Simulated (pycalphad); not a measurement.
Phase fractions of Ce-75.1Al (wt.%)

All values are pycalphad results on the COST 507 light-alloy database (1999) (1 atm), not direct measurements. These are 1990s assessments: newer ones move some temperatures and phases. Amounts are mole fractions of atoms.

| T (K) | LIQUID | AL11_CEND3L | FCC_A1 |
|---|---|---|---|
| 1150 | 1.000 | - | - |
| 1100 | 0.962 | 0.038 | - |
| 1050 | 0.923 | 0.077 | - |
| 1000 | 0.891 | 0.109 | - |
| 950 | 0.864 | 0.136 | - |
| 900 | 0.841 | 0.159 | - |
| 850 | - | 0.280 | 0.720 |
| 800 | - | 0.280 | 0.720 |
| 750 | - | 0.280 | 0.720 |
| 700 | - | 0.280 | 0.720 |
| 650 | - | 0.280 | 0.720 |
| 600 | - | 0.280 | 0.720 |
| 550 | - | 0.280 | 0.720 |
| 500 | - | 0.280 | 0.720 |

Database names, with the compositions (at.%) that they take in these runs: AL11_CEND3L: Al 79 Ce 21. FCC_A1 is fcc.
